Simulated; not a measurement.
Spin states of [acetylene]+, started from a rough parent molecule geometry. Each multiplicity (2, 4) was relaxed separately from this start (or a copy with other small noise):

```xyz
4

C     -0.5817     0.0495    -0.1828
C      0.5424    -0.1042     0.1630
H     -1.5188     0.2319    -0.5372
H      1.5581    -0.1772     0.5570
```

Charge 1. Energies are electronic, without zero-point terms. Only these multiplicities were tried. The multiplicity alone is fixed; the spatial state is the one that the search reached.

**Question.** What spin state does PBE0/def2-TZVP (unrestricted) prefer here?

**Answer.** Doublet < quartet. The doublet lies lowest; the quartet follows 68.7 kcal/mol above it.

```tsv
state	ΔE (kcal/mol)	<S²>	point group	bonding	Hessian
doublet	0.0	0.75	D∞h	same bonds	minimum
quartet	68.7	3.75	C2v	same bonds	minimum
```

- doublet: Bonds (Å): C1–C2 1.243, C1–H3 1.081, C2–H4 1.081; angles (°): C2–C1–H3 180.0, C1–C2–H4 180.0.
- quartet: Distances (Å): C1–C2 1.417, C1–H3 1.097, C2–H4 1.097; angles (°): C2–C1–H3 129.7, C1–C2–H4 129.7.

doublet: This linear structure has bending modes that are not degenerate, as happens for one component of a Π or Δ state; one real determinant describes such a state only in part.
